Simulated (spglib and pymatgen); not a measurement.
**Er₅(In₂Pt)₂: a form to analyse**

The cell below is in an arbitrary setting: basis, origin, orientation and order of atoms are not standard.

```yaml
crystal:
  lattice:
    - [-7.96324, 0.00000, 0.00000]
    - [0.00000, 0.00000, 3.61959]
    - [7.96324, 18.00803, 3.61959]
  atoms:
    - { symbol: Er, position: [0.20361, 0.29985, 0.01161] }
    - { symbol: Er, position: [0.87913, 0.49406, 0.81740] }
    - { symbol: Er, position: [0.37233, 0.63113, 0.68033] }
    - { symbol: Er, position: [0.43627, 0.43692, 0.87454] }
    - { symbol: Er, position: [0.90242, 0.71549, 0.59597] }
    - { symbol: Er, position: [0.90242, 0.21549, 0.09597] }
    - { symbol: Er, position: [0.36857, 0.99406, 0.31740] }
    - { symbol: Er, position: [0.60123, 0.13113, 0.18033] }
    - { symbol: Er, position: [0.43251, 0.79985, 0.51161] }
    - { symbol: Er, position: [0.92571, 0.93692, 0.37454] }
    - { symbol: In, position: [0.67990, 0.36343, 0.44803] }
    - { symbol: In, position: [0.97578, 0.56755, 0.24391] }
    - { symbol: In, position: [0.25918, 0.64789, 0.16357] }
    - { symbol: In, position: [0.12494, 0.06755, 0.74391] }
    - { symbol: In, position: [0.12398, 0.28309, 0.52837] }
    - { symbol: In, position: [0.68086, 0.14789, 0.66357] }
    - { symbol: In, position: [0.54566, 0.78309, 0.02837] }
    - { symbol: In, position: [0.82906, 0.86343, 0.94803] }
    - { symbol: Pt, position: [0.57108, 0.01957, 0.79189] }
    - { symbol: Pt, position: [0.62560, 0.51957, 0.29189] }
    - { symbol: Pt, position: [0.23376, 0.41141, 0.40005] }
    - { symbol: Pt, position: [0.17924, 0.91141, 0.90005] }
```

### Question
Reduce this cell to its standard setting and name the space group.

### Answer
Orthorhombic, point group mmm, Pearson symbol oP22; the primitive cell holds 22 atoms. Sites, in one of the equivalent choices of origin:

Space group Pbam (No. 55); a = 7.963 Å, b = 18.008 Å, c = 3.620 Å, α = 90.00°, β = 90.00°, γ = 90.00°

| atom | site | symmetry | x | y | z |
|---|---|---|---|---|---|
| Er | 4g | ..m | 0.1144 | 0.4156 | 0.0000 |
| Er | 4g | ..m | 0.2447 | 0.2214 | 0.0000 |
| Er | 2a | ..2/m | 0.0000 | 0.0000 | 0.0000 |
| In | 4h | ..m | 0.4254 | 0.3521 | 0.5000 |
| In | 4h | ..m | 0.2892 | 0.0676 | 0.5000 |
| Pt | 4h | ..m | 0.0273 | 0.3041 | 0.5000 |

The structure is the DFT-relaxed one (GGA, GGA+U or r2SCAN) of Materials Project entry mp-1213169. Worked out with spglib and pymatgen to 0.01 Å.
